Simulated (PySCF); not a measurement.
Gas-phase reaction: 6 C3H6 (cyclic) = C6H6 + 3 C4H10 (n-butane)

Energies from PySCF (xtb for GFN2), thermal terms from the rigid-rotor harmonic-oscillator model, ideal gas at 1 bar. Table values come from the NASA 1993 polynomials. S°(298 K) at PBE0/def2-TZVP differs from the NASA 1993 table for C4H10 (n-butane) (-9 J/mol/K); whether the harmonic model or the table's entry is off was not settled. † marks an energy on the PBE0/def2-TZVP geometry and frequencies; other levels use their own. CCSD(T) freezes the core. 6-31G* has spherical d functions here. All species are closed-shell singlets. CCSD(T) isn't extrapolated to the basis-set limit. The harmonic model lacks anharmonicity and excited electronic states, which grow with temperature; levels with a mode under 35 cm⁻¹ are left out. Internal rotation in C4H10 (n-butane) is treated as a harmonic vibration of one conformer, which makes the entropy rough.

ΔH° and ΔS° at 298 K: table -614 kJ, -226 J/K; CCSD(T)/def2-SVP† -631 kJ, -252 J/K; GFN2-xTB -468 kJ, -244 J/K; HF/6-31G* -625 kJ, -258 J/K; HF/def2-TZVP† -610 kJ, -252 J/K.

Task: With the heat capacities included, give log10 K at 500, 800, 1400, 1600, 1800 K for each.

Result: 
```json
[
 {"T (K)": "500", "table": "52.6", "CCSD(T)/def2-SVP†": "52.9", "GFN2-xTB": "36.2", "HF/6-31G*": "52.0", "HF/def2-TZVP†": "50.7"},
 {"T (K)": "800", "table": "28.9", "CCSD(T)/def2-SVP†": "28.4", "GFN2-xTB": "18.2", "HF/6-31G*": "27.7", "HF/def2-TZVP†": "27.0"},
 {"T (K)": "1400", "table": "12.1", "CCSD(T)/def2-SVP†": "11.1", "GFN2-xTB": "5.6", "HF/6-31G*": "10.7", "HF/def2-TZVP†": "10.3"},
 {"T (K)": "1600", "table": "9.3", "CCSD(T)/def2-SVP†": "8.3", "GFN2-xTB": "3.5", "HF/6-31G*": "7.9", "HF/def2-TZVP†": "7.6"},
 {"T (K)": "1800", "table": "7.1", "CCSD(T)/def2-SVP†": "6.2", "GFN2-xTB": "1.9", "HF/6-31G*": "5.8", "HF/def2-TZVP†": "5.5"}
]
```
Ten kJ in ΔG° is worth 1.04 decades in K at 500 K and 0.29 at 1800 K. Holding ΔH° and ΔS° at their 298 K values would give 6.0 (table), 5.2 (CCSD(T)/def2-SVP†), 0.8 (GFN2-xTB) at 1800 K.
